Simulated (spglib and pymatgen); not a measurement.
# Pt$_{3}$Rh in I4/mmm

Space group I4/mmm (No. 139); a = b = 3.912 Å, c = 7.857 Å, α = β = γ = 90.00°

```tsv
atom	site	symmetry	x	y	z
Rh	2a	4/mmm	0.0000	0.0000	0.0000
Pt	4d	-4m2	0.0000	0.5000	0.2500
Pt	2b	4/mmm	0.0000	0.0000	0.5000
```

Task: Do the factor-group analysis of the Γ-point phonons.

Result: Point group 4/mmm, 4 atoms in the primitive cell, 12 modes. Γ = B1g + Eg + 3A2u + 3Eu. Acoustic: A2u + Eu. IR active: 2A2u + 2Eu. Raman active: B1g + Eg. Silent: none. (Labels as in phonopy's character tables, standard setting.)

Structure: Materials Project mp-974616, relaxed with DFT. Analysis: spglib and pymatgen, 0.01 Å.
